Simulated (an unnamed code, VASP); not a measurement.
## Cross-check of AlTe2 between VASP and the unnamed code

One calculation is typed for both programs; each brings its own data sets. How far apart do they land? Of the first pair: The structure shown is the start of the unnamed-code relaxation below; VASP solves that cell, so the two are compared at the walk's first step.

Program: the unnamed code. Level of theory: plane waves, with VASP 6.6.1 beside it; LDA. Results are calculated unless marked as measured.

### 1. Starting point

The cell holds 3 atoms: 2 Te and 1 Al. Its edges and angles: a = 3.712 Å, b = 3.712 Å, c = 29.707 Å, α = 90.0°, β = 90.0°, γ = 120.0°. Vacuum lies along c. The height across the vacuum is the one that the program set for its solve, not the one typed.

As a file:

```cif
data_structure
_symmetry_space_group_name_H-M 'P 1'
_symmetry_Int_Tables_number 1
_cell_length_a 3.7125
_cell_length_b 3.7125
_cell_length_c 29.7069
_cell_angle_alpha 90.000
_cell_angle_beta 90.000
_cell_angle_gamma 120.000
_cell_volume 354.58
loop_
_atom_site_label
_atom_site_type_symbol
_atom_site_fract_x
_atom_site_fract_y
_atom_site_fract_z
_atom_site_occupancy
Te1 Te 0.00000 0.00000 0.27132 1
Te2 Te 0.66667 0.33333 0.37074 1
Al3 Al 0.33333 0.66667 0.32103 1
```

### 2. The unnamed code: relaxation, LDA

The unnamed code runs on its default PAW (the set named soft_2) files.

The two programs are compared at the cell with which this relaxation starts, whose forces are those of its first step.

input.yaml reads:

```yaml
crystal:
  lattice:
    - [3.7124528293, 2.9e-09, 0.0]
    - [-1.8562264172, 3.2150784591, 0.0]
    - [0.0, 0.0, 19.07343433]
  atoms:
    - { symbol: Te, position: [0.0, 0.0, 0.42257662] }
    - { symbol: Te, position: [0.6666666667, 0.3333333333, 0.57742338] }
    - { symbol: Al, position: [0.3333333333, 0.6666666667, 0.5] }
  periodic: [true, true, false]
kpoints:
  mp_grid: { grid: [7, 7, 1] }
scf:
  occupations: { method: fermi_dirac, width: 0.05 }
hamiltonian:
  xc: lda
output:
  forces: true
  stress: true
relax:
  f_tol: 0.02
  max_steps: 50
  cell: {}
```

Command:

```
$ dft run input.yaml --threads 1 --pin off --max-ram 4096MiB --backend cpu --events-out ev --progress --plain --runs-dir out
```

Numbers of over 12 decimals in the logs are rounded to 6 here.

Output:

```text
Warning: crystal.periodic: the lattice vector that does not repeat stood 0.000° off the slab's normal, 19.073 Å along it as the deck builds it. The run solves the slab on a vector along the normal, 29.707 Å long, with every atom where it was (on the deck's vector they left 16.12 Å outside them, and the widest stretch free of ions among them is 1.48 Å). A fractional position that the run reports is one of the run's ce [...]
crystal.periodic: the lattice vector that does not repeat stood 0.000° off the slab's normal, 19.073 Å along it as the deck builds it. The run solves the slab on a vector along the normal, 29.707 Å long, with every atom where it was (on the deck's vector they left 16.12 Å outside them, and the widest stretch free of ions among them is 1.48 Å). A fractional position that the run reports is one of the run's cell, which [...]
Engine: dft, aarch64-unknown-linux-gnu
Pseudopotentials: kind: paw
Pseudopotential: Te, paw, valence charge 16, recommended cutoff 420 eV (normal), Te.paw
Pseudopotential: Al, paw, valence charge 3, recommended cutoff 420 eV (normal), Al.paw
Functional definition: SPW92
  exchange = slater_x
  correlation = pw_c
Crystal: 3 atoms, lattice volume = 354.577 Å³
Basis set: ecut = 420 eV, 6963 PW (Γ)
Bands: 22, of which v1, the nominal top of the filled ones, is band 18 counted from 1 (17 counted from 0)
Symmetry: 12 space group operations
Space group: P-3m1 (ITA 164), of the structure as read, at distance tolerance 7.1e-5 Å
k-points: 8 of 49
Non-local potential: Te, projectors of the file, l = 0: 2, l = 1: 2, l = 2: 2, l = 3: 2
Non-local potential: Al, projectors of the file, l = 0: 2, l = 1: 2, l = 2: 1
PAW form: soft (Blöchl's): semilocal exchange-correlation on the pseudo side does not see the compensation charge
PAW frozen core: Te, regenerated for the run's functional, and the local potential with it (the file was generated under x = pbe(κ = 0.804, μ = 0.219515), c = pbe(β = 0.066725))
PAW frozen core: Al, regenerated for the run's functional, and the local potential with it (the file was generated under x = pbe(κ = 0.804, μ = 0.219515), c = pbe(β = 0.066725))
PAW one-centre angular grid: Te, 590 points (default); XC on 64 Gauss nodes
PAW one-centre angular grid: Al, 110 points (default); XC on 64 Gauss nodes
Initial density: superposition of atomic densities (neutral atoms: chi_scale 0, normalization atom), corrected by the library's trained network
Initial wavefunctions: pseudopotential atomic-orbital guess
Functional: x = slater, c = lda
SCF iter   1: F=—  HF=-14167.313077 eV  |F-HF|=—  |Δ(HF+E_count)|=         —  Δρ=2.22e-3  dr2=1.35e-2  ethr=1.77e-3  ⟨swp⟩=15.9  Hψ=1533  notcnv=0
preconditioner: auto → LDOS  [metal: Δε(μ)=0.079 eV  Ē_g=9.254 eV  σ=0.050 eV  W_gap=0.37  n_scr=16 (ndim 8)  ℏωp=7.6 eV  f_vac=0.754  D(μ)=3.93/eV (n_scr^D=12)  β→1.0]
[...]
SCF iter   2: F=—  HF=-14167.871338 eV  |F-HF|=—  |Δ(HF+E_count)|=   5.02e-6  Δρ=3.68e-5  dr2=2.90e-5  ethr=7.60e-8  ⟨swp⟩=3.9  Hψ=377  notcnv=0
SCF iter   3: F=—  HF=-14167.871336 eV  |F-HF|=—  |Δ(HF+E_count)|=   1.80e-6  Δρ=1.03e-5  dr2=9.03e-7  ethr=7.60e-8  ⟨swp⟩=3.8  Hψ=355  notcnv=0
SCF iter   4: F=-14167.871336 eV  HF=-14167.871336 eV  |F-HF|=2.68e-8  |Δ(HF+E_count)|=   1.45e-7  Δρ=2.14e-6  dr2=1.33e-8  ethr=1.42e-10  ⟨swp⟩=5.6  Hψ=985  notcnv=0
SCF 4 converged in 4 iterations: F = -14167.871336 eV  dr2 = 1.33e-8
relax step   4: F+E_penalty+E_count = -14167.87133606 eV  Δ(F+E_penalty+E_count) = -2.123e-4 eV  max|allowed force component| = 9.707e-3 eV/Å  Δτ_max = 0.0012 Å  P = -0.045 N/m  Ω = 343.794 Å³  energy of the carried Pulay correction = +6.896e-4 eV  fix = [c, alpha, beta]  reactions: c -0.000 N/m  (4 SCF iters, dr2 threshold 4.96e-8 eV, accepted)
[...]
relax step   5: F+E_penalty+E_count = -14167.87073047 eV  Δ(F+E_penalty+E_count) = +6.056e-4 eV  max|allowed force component| = 9.600e-3 eV/Å  Δτ_max = 0.0000 Å  P = -0.051 N/m  Ω = 343.794 Å³  fix = [c, alpha, beta]  reactions: c -0.000 N/m  stress off target by 5.07e-2 N/m on what of the cell is left free  SCF on the basis re-selected at this cell (its energy is not comparable with the rows above)  (6 SCF iters)
[...]
relax step   6: F+E_penalty+E_count = -14167.87076623 eV  Δ(F+E_penalty+E_count) = -3.576e-5 eV  max|allowed force component| = 5.688e-4 eV/Å  Δτ_max = 0.0008 Å  P = -0.005 N/m  Ω = 343.556 Å³  energy of the carried Pulay correction = +1.458e-5 eV  fix = [c, alpha, beta]  reactions: c -0.000 N/m  (5 SCF iters, dr2 threshold 3.83e-9 eV, accepted)
[...]
relax step   7: F+E_penalty+E_count = -14167.87075116 eV  Δ(F+E_penalty+E_count) = +1.507e-5 eV  max|allowed force component| = 5.728e-4 eV/Å  Δτ_max = 0.0000 Å  P = -0.005 N/m  Ω = 343.556 Å³  fix = [c, alpha, beta]  reactions: c -0.000 N/m  stress off target by 5.41e-3 N/m on what of the cell is left free  SCF on the basis re-selected at this cell (its energy is not comparable with the rows above)  (5 SCF iters)
basis re-selected at this cell: Δ(F+E_penalty+E_count) = +1.507e-5 eV, ΔP = +0.000 N/m vs the last step (what re-selecting the basis moved, of the pressure what is left beyond the Pulay correction that the steps carried, after the strain that the cell walked since its last selection, with what the two solves' SCF thresholds leave and, on support functions, any second-order correction that the steps lacked; it is no m [...]
SCF converged after 5 iterations
Free energy (F): -14167.870751 eV
Harris-Foulkes:  -14167.870751 eV  (|F-HF|=3.64e-12)
Internal energy: -14167.857635 eV  (E = F + TS)
E sigma→0 (E₀):  -14167.864193 eV
Entropy (-TS):   -0.013116 eV (-4.372 meV/atom)
Fermi energy:    -5.294054 eV
--- Per-component energies (eV) ---
  E_band       = -983.507710
  E_kinetic    = 388.126165
  E_local      = -54467.850476  (includes V_loc(G=0)·N_el)
  E_nonlocal   = -598.794606
  E_hartree    = 27351.986258
  E_xc         = -287.562522
  E_vxc        = -239.736630  (∫ρ·V_xc dr)
  E_paw        = -9463.322994  (= ΣΔE_a)
  E_vpaw       = -769.224140  (= ΣTr[D̂ρ^β])
  E_aug_tail   = -0.000424  (compensation charges beyond the density's cutoff)
  E_ewald      = 22908.147925
  E_core_change = 1.413039  (= ΣΔE_core)
  E_smearing   = -0.013116  (= −TS)
  E_closure    = 0.000000  (closes the sum)
  Σ components = -14167.870751   (vs F -14167.870751, Δ=0.00e0)
--- Forces (eV/Å), atoms counted from 1 ---
  atom   1  Te     0.00000000     0.00000000    -0.00057279
  atom   2  Te     0.00000000    -0.00000000     0.00057279
  atom   3  Al     0.00000000     0.00000000     0.00000000
  max |Σ_I F_I| component: 1.16e-18 eV/Å
--- 2D stress c σ (N/m, compression-positive) ---
       -0.005414      -0.000000      -0.000000
       -0.000000      -0.005414      -0.000000
       -0.000000      -0.000000      -0.000000
  P = ½ c Tr σ = -0.0054 N/m
--- Relaxed structure (5 steps of the walk, 5 accepted, 2 SCFs on fresh bases) ---
  F+E_penalty+E_count = -14167.87075116 eV   max|allowed force component| = 5.728e-4 eV/Å   (the final SCF, on the basis selected at the relaxed cell)
  cell:  # Å, volume = 343.5563 Å³
    - [3.654305, 2.8764726746748466e-9, 0]
    - [-1.827153, 3.164721, 0]
    - [0, 0, 29.706919]
  atoms:
    - { symbol: Te, position: [-2.712676367084491e-18, 0, 0.262156] }
    - { symbol: Te, position: [0.666667, 0.333333, 0.379897] }
    - { symbol: Al, position: [0.333333, 0.666667, 0.321027] }
```

Elapsed: 24 s, on 1 thread of Arm Neoverse V1, shared host; peak memory 0.44 GiB.

### 3. VASP: single point, LDA, start cell, pair 1

The same cell, functional (in two slightly different forms), mesh and smearing now go to VASP, with its own data sets.

Lines of VASP's logs that name or quote its potential files are left out.

INCAR reads:

```
SYSTEM = AlTe2
PREC = Accurate
ENCUT = 400
EDIFF = 1E-06
NELM = 120
ISMEAR = -1
SIGMA = 0.05
LREAL = .FALSE.
ALGO = Normal
GGA = CA
NBANDS = 13
LORBIT = 11
LWAVE = .FALSE.
LCHARG = .FALSE.
ISIF = 2
LDIPOL = .TRUE.
IDIPOL = 3
DIPOL = 0.5 0.5 0.321
LVHAR = .TRUE.
LASPH = .TRUE.
GGA_COMPAT = .FALSE.
NELMDL = -8
```

POSCAR reads:

```
AlTe2
1.0
    3.7124530000      0.0000000000      0.0000000000
   -1.8562260000      3.2150780000      0.0000000000
    0.0000000000      0.0000000000     29.7069190000
Te Al
2 1
Direct
    0.0000000000      0.0000000000      0.2713168269
    0.6666665389      0.3333334370      0.3707367634
    0.3333333472      0.6666668740      0.3210267951
```

KPOINTS reads:

```
Automatic mesh
0
Gamma
7 7 1
0 0 0
```

The projector-augmented-wave data sets are Te and Al (LDA family, release 64).

Command:

```
$ mpirun -np 1 vasp_std
```

Output:

```text
[banner, memory and clock lines left out]
running    1 mpi-ranks, on    1 nodes
 distrk:  each k-point on    1 cores,    1 groups
 distr:  one band on    1 cores,    1 groups

 POSCAR found type information on POSCAR TeAl
 POSCAR found :  2 types and       3 ions
 LDA part: xc-table for (Slater(with rela. corr.)+CA(PZ))
 , standard interpolation
 POSCAR, INCAR and KPOINTS ok, starting setup
 FFT: planning ... GRIDC
 FFT: planning ... GRID_SOFT
 FFT: planning ... GRID
 WAVECAR not read
 entering main loop
       N       E                     dE             d eps       ncg     rms          rms(c)
DAV:   1     0.914228392151E+02    0.91423E+02   -0.35798E+03   208   0.599E+02
DAV:   2    -0.285484490118E+01   -0.94278E+02   -0.88080E+02   348   0.120E+02
DAV:   3    -0.116439924352E+02   -0.87891E+01   -0.86663E+01   273   0.462E+01
DAV:   4    -0.119556055986E+02   -0.31161E+00   -0.31115E+00   292   0.108E+01
DAV:   5    -0.119686468482E+02   -0.13041E-01   -0.13040E-01   343   0.233E+00
DAV:   6    -0.119687497928E+02   -0.10294E-03   -0.10294E-03   303   0.178E-01
DAV:   7    -0.119687553484E+02   -0.55556E-05   -0.55555E-05   337   0.363E-02
DAV:   8    -0.119687554584E+02   -0.10999E-06   -0.11042E-06   247   0.394E-03    0.957E+00
DAV:   9    -0.118336470862E+02    0.13511E+00   -0.11608E-01   248   0.217E+00    0.517E+00
DAV:  10    -0.117917960197E+02    0.41851E-01   -0.11909E-01   258   0.203E+00    0.556E-01
DAV:  11    -0.117913147134E+02    0.48131E-03   -0.16051E-02   223   0.806E-01    0.356E-01
DAV:  12    -0.117914152239E+02   -0.10051E-03   -0.97967E-04   326   0.202E-01    0.202E-01
DAV:  13    -0.117916129748E+02   -0.19775E-03   -0.57617E-04   238   0.143E-01    0.447E-02
DAV:  14    -0.117916791026E+02   -0.66128E-04   -0.84170E-05   276   0.503E-02    0.382E-02
DAV:  15    -0.117917668108E+02   -0.87708E-04   -0.87002E-06   238   0.159E-02    0.212E-02
DAV:  16    -0.117920469486E+02   -0.28014E-03   -0.64435E-05   218   0.296E-02    0.174E-02
DAV:  17    -0.117921560279E+02   -0.10908E-03   -0.11040E-05   258   0.130E-02    0.149E-02
DAV:  18    -0.117922509973E+02   -0.94969E-04   -0.11215E-05   243   0.119E-02    0.657E-03
DAV:  19    -0.117922843278E+02   -0.33330E-04   -0.99197E-07   231   0.364E-03    0.304E-03
DAV:  20    -0.117923109382E+02   -0.26610E-04   -0.16345E-06   224   0.431E-03    0.529E-03
DAV:  21    -0.117923146276E+02   -0.36894E-05   -0.90263E-08   204   0.158E-03    0.104E-03
DAV:  22    -0.117923203970E+02   -0.57694E-05   -0.16484E-07   187   0.133E-03    0.223E-03
DAV:  23    -0.117923213379E+02   -0.94089E-06   -0.44695E-08   194   0.687E-04
   1 F= -.11792321E+02 E0= -.11776765E+02  d E =-.311136E-01
```

(Continued in part 2 of 2.)

[Lines on the potential files, build, host, timing and source positions are cut from VASP's logs without a mark.]

[Logs are printed without paths, hosts, clocks, repeated set-up lines and the standing remarks that a program may print on its own settings, such as how far it seeks lower states.]

[Hosts, paths, dates, database ids (printed as entryN), source tags and the programs' standing remarks are cut or masked in the printed files.]

[VASP runs that did not converge can be left out without a line of their own.]
